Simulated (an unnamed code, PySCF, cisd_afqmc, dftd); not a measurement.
Species: Si2H4, charge 0, singlet. Si2H4 (SMILES [SiH2]=[SiH2]).
B3LYP-D3(BJ)/def2-TZVP minimum from the unnamed code:
```
Si
H 1 1.4783
H 1 1.4783 2 112.59
Si 1 2.1589 2 119.22 3 -147.00
H 4 1.4783 1 119.22 2 180.00
H 4 1.4783 5 112.59 1 -147.00
```

Quantity: enthalpy of formation at 298 K (by atomisation, with rigid-rotor harmonic-oscillator terms from PySCF's Hessian at B3LYP-D3(BJ)/def2-TZVP and the atoms' measured values of the G2/97 table; no spin-orbit terms), in kcal/mol. UHF or UKS for unpaired electrons; spin-orbit terms are left out. Cores are frozen in correlated methods. Rows without X2C or -DK are non-relativistic. The Monte Carlo rows (phaseless AFQMC, CISD trial, step 0.005/hartree) carry one-sigma bars that omit the constraint's bias. Outlying blocks are dropped, and bars are widened where a walk drifts. Over all cases where full CI ran beside it in this data, AFQMC minus full CI had a median of +0.1 mEh and passed +0.4 mEh in a tenth of the cases. CBS(X,Y): correlation extrapolated as X^-3, Hartree-Fock from the larger set (Q,5: extrapolated as (X+1)exp(-9√X)). A bracket is a step between two methods taken in the basis named. The functionals are non-relativistic, so their misses hold any scalar relativity. Double hybrids freeze cores in their MP2 part. 'core' is core correlation in cc-pwCVTZ (1s frozen past Ne), 'X2C' scalar relativity in cc-pVTZ-DK, both at CCSD(T). Where a partner has so few electrons that a lower coupled-cluster level is exact, that level stands in. The restricted determinant of H4Si2 ([SiH2]=[SiH2], singlet) is unstable towards broken spin symmetry in at least one set run.

```
level                                                                                        program  enthalpy of formation at 298 K (kcal/mol)  difference against the last row
------------------------------------------------------------------------------------  --------------  -----------------------------------------  -------------------------------
r2SCAN-D4/def2-TZVPD                                                                 unnamed + dftd4                                       64.1                              0.1
CAM-B3LYP-D3(BJ)/def2-TZVPD                                                          unnamed + dftd3                                       66.5                              2.5
B2PLYP-D3(BJ)/def2-TZVPD                                                             unnamed + dftd3                                       70.2                              6.2
B2PLYP/def2-TZVPD                                                                            unnamed                                       72.9                              8.9
B2GP-PLYP/def2-TZVPD                                                                         unnamed                                       74.4                             10.4
CCSD/cc-pV(D+d)Z                                                                             unnamed                                       98.9                             34.9
CCSD(T)/CBS(cc-pV(T+d)Z,cc-pV(Q+d)Z) + core + X2C                                            unnamed                                       63.8                             -0.2
CCSDT(Q)/cc-pV(D+d)Z                                                                         unnamed                                       93.5                             29.5
CCSDT(Q)/cc-pV(T+d)Z                                                                         unnamed                                       73.6                              9.6
AFQMC/CISD/cc-pV(D+d)Z                                                                    cisd_afqmc                                 93.9 ± 0.3                             29.9
CCSD(T)/CBS(cc-pV(Q+d)Z,cc-pV(5+d)Z) + [CCSDT(Q) - CCSD(T)]/cc-pV(D+d)Z + core + X2C         unnamed                                       63.8                             -0.2
CCSD(T)/CBS(cc-pV(Q+d)Z,cc-pV(5+d)Z) + [CCSDT(Q) - CCSD(T)]/cc-pV(T+d)Z + core + X2C         unnamed                                       64.0                              0.0
```
